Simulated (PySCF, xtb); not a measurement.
C4H6ClF, SMILES C=C([C@@H](F)C)Cl. Other conformers were not sampled.

Harmonic wavenumbers (cm⁻¹) from GFN2-xTB run with xtb 6.7.1 at its own minimum, in rising order: 53, 188, 195, 264, 314, 389, 435, 559, 689, 716, 855, 889, 927, 1049, 1078, 1094, 1139, 1266, 1290, 1373, 1391, 1467, 1481, 1696, 2897, 3050, 3052, 3064, 3121, 3156.

Question: What does ωB97X-D3(BJ)/def2-SVP (PySCF) give at its own minimum? (An estimate is asked for; the answer gives what the named calculation found.)

Answer: 80, 225, 232, 296, 348, 421, 464, 595, 727, 756, 861, 944, 949, 1075, 1132, 1148, 1207, 1359, 1377, 1407, 1412, 1470, 1480, 1764, 3083, 3087, 3185, 3197, 3199, 3310. Paired by order, the mean absolute difference is 55 cm⁻¹ and the zero-point energies are 55.9 and 58.3 kcal/mol.
